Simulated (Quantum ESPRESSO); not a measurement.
# Quick settings and what they miss: Nb3Te (P1, 8 atoms in the cell)

Self-consistent single point.

```xyz
8
Lattice="5.2910 0.0000 0.0000 0.0000 5.2910 0.0000 0.0000 0.0000 5.2910" Properties=species:S:1:pos:R:3 pbc="T T T"
Nb     2.6437     3.9782    -0.0239
Nb     2.7060     1.3144     0.0124
Nb     3.9143     0.0555     2.6930
Nb     1.2867    -0.0320     2.6050
Nb    -0.0421     2.6452     3.9476
Nb     0.0028     2.6453     1.3359
Te     2.6400     2.6721     2.6190
Te     0.0760    -0.0512     0.0385
```

Level of theory: PBEsol, GBRV 1.5 ultrasoft (PBESOL) pseudopotentials (plane waves; Quantum ESPRESSO).

Base settings: ecutwfc = 40 Ry; ecutrho = 320 Ry; occupations = smearing; smearing = methfessel-paxton; degauss = 0.0073499 Ry; potentials = {Nb: nb_pbesol_v1.uspp.F.UPF, Te: te_pbesol_v1.uspp.F.UPF}; K_POINTS = automatic 3 3 3 1 1 1; conv_thr = 1e-10 Ry.

Tight run (finer mesh or higher cutoff; not a proven limit): ecutwfc: 40 Ry → 56 Ry; ecutrho: 320 Ry → 448 Ry; conv_thr: 1e-10 Ry → 7.3e-11 Ry; K_POINTS: automatic 3 3 3 1 1 1 → automatic 5 5 5 1 1 1. It gave Fermi level (on the code's own zero) 17.26 eV; pressure -5.36 GPa; largest force (vector length) 0.954 eV/Å.

Quick runs, as changes from the base:
- A: the base itself
- B: ecutwfc: 40 Ry → 24 Ry; ecutrho: 320 Ry → 192 Ry; conv_thr: 1e-10 Ry → 7.3e-05 Ry
- C: ecutwfc: 40 Ry → 20 Ry; ecutrho: 320 Ry → 160 Ry; conv_thr: 1e-10 Ry → 7.3e-05 Ry; K_POINTS: automatic 3 3 3 1 1 1 → automatic 4 4 4 1 1 1
- D: ecutwfc: 40 Ry → 20 Ry; ecutrho: 320 Ry → 160 Ry; K_POINTS: automatic 3 3 3 1 1 1 → automatic 2 2 2 1 1 1

Energies are extrapolated to zero smearing width, which holds to low order in the width alone (under cold and Methfessel-Paxton smearing the free energy itself is taken).

Dashes: pressure of B, C, not trusted under this conv_thr with d or f elements.

The count of work is k-points × plane waves × bands × iterations; it is no time. 

The starting cell comes from a database of computed structures (which also holds hypothetical and non-ambient phases and stackings), without a prior relaxation at this level. Its atoms were displaced at random from the sites of space group no. 223. Spin polarisation is off. In the base run, with a pressure of about -5 GPa the cell is away from its equilibrium volume at this level. In the base run, forces exceed 1 eV/Å. Without a gap this mesh is coarse (it stands for a supercell whose shortest vector is 16 Å).

```
run  energy less tight (meV/atom)  pressure less tight (GPa)  largest miss in a force vector (eV/Å)  count of work / tight
---  ----------------------------  -------------------------  -------------------------------------  ---------------------
A                            32.8                      -0.01                                  0.092                   0.13
B                           138.0                          –                                  0.084                  0.030
C                           170.4                          –                                  0.064                  0.046
D                           163.8                      -2.17                                  0.753                  0.012
```

Among the runs at the tight run's level, the energy misses run from 32.8 to 170.4 meV/atom.

Left out of this page: 2 runs of the series outside the window shown, repeating another row's setting, or not comparable.
